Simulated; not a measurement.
We look at the energy of one form of GaN over another. The value is E(A) − E(B), in meV per atom.

A: GaN (P6₃/mmc), 4 atoms in the cell, k-point mesh 12×12×8 on the run's own vectors.
```
CELL_PARAMETERS angstrom
      3.32522     0.00000     0.00000
     -1.66261     2.87973     0.00000
      0.00000     0.00000     4.88030
ATOMIC_POSITIONS crystal
  Ga 0.33333 0.66667 0.25000
  N  0.66667 0.33333 0.25000
  Ga 0.66667 0.33333 0.75000
  N  0.33333 0.66667 0.75000
```

B: GaN (wurtzite, P6₃mc), 4 atoms in the cell, k-point mesh 12×12×8 on the run's own vectors.
```cif
data_Ga2N2
_chemical_formula_sum 'Ga2 N2'
_space_group_name_H-M_alt 'P63mc'
_space_group_IT_number 186
_space_group_name_Hall 'P 6c -2c'
_cell_length_a 3.21838
_cell_length_b 3.21838
_cell_length_c 5.24313
_cell_angle_alpha 90.000
_cell_angle_beta 90.000
_cell_angle_gamma 120.000
loop_
_atom_site_label
_atom_site_type_symbol
_atom_site_symmetry_multiplicity
_atom_site_Wyckoff_symbol
_atom_site_fract_x
_atom_site_fract_y
_atom_site_fract_z
_atom_site_occupancy
Ga1 Ga 2 b 0.66667 0.33333 0.49987 1
N1 N 2 b 0.66667 0.33333 0.12313 1
```

Plane-wave PAW calculations with the program, its default PAW set, cutoff 420 eV, 500 eV for r2SCAN. The structures are at rest with PBE; other levels are single points on them. HSE06 runs on coarser k-point meshes, mended by the PBE difference between the two meshes. Neutral cells; Fermi-Dirac smearing of at most 0.05 eV in the solids, energies taken to zero width. The lattices are those relaxed with PBE, so at other levels the solids can be strained, which adds to the spread. A dispersion term (D3(BJ), or D4 for r2SCAN) was computed beside these levels and is taken off wherever the name lacks it. No zero-point or thermal terms. No phonons were computed, so the higher form may be unstable once its symmetry is let go.

Question: What is the computed value (r2SCAN)?

Answer: 249 meV/atom for A less B, so GaN (wurtzite, P6₃mc) (B) lies lower.

Question: What do the other levels give, and how wide is the spread?

Answer: 
```json
[
 {"Functional": "HSE06", "value (meV/atom)": "246", "less r2SCAN": "-3"}
]
```

The levels span 3 meV/atom, from HSE06 (246) to r2SCAN (249).
